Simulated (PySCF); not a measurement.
Calculation: PySCF with PBE-D3(BJ)/def2-TZVP // PBE0-D3(BJ)/def2-SVP. All species are isolated molecules in the gas phase. One relaxed conformer stands for a flexible species; it need not be the lowest. Delta-SCF ions had no search for a lower state. 

Reference species (SMILES): `c1coc(-c2cccs2)c1` (O–C–C–S torsion 180°) (neutral, multiplicity 1).

```
Quantity                                  Result
--------------------------------------  --------
LUMO                                    -1.90 eV
vertical ionisation energy (Delta-SCF)   7.36 eV
```

Changed species: `C1=[CH][AlH][C](c2cccs2)=C1` (Al–C–C–S torsion 180°) (E = [AlH]; the reference has E = O).

Q: What does the change do to the LUMO and vertical ionisation energy (Delta-SCF)?

A: the LUMO decreases by 1.25 eV, to -3.15 eV; the vertical ionisation energy (Delta-SCF) falls by 0.12 eV, to 7.24 eV.
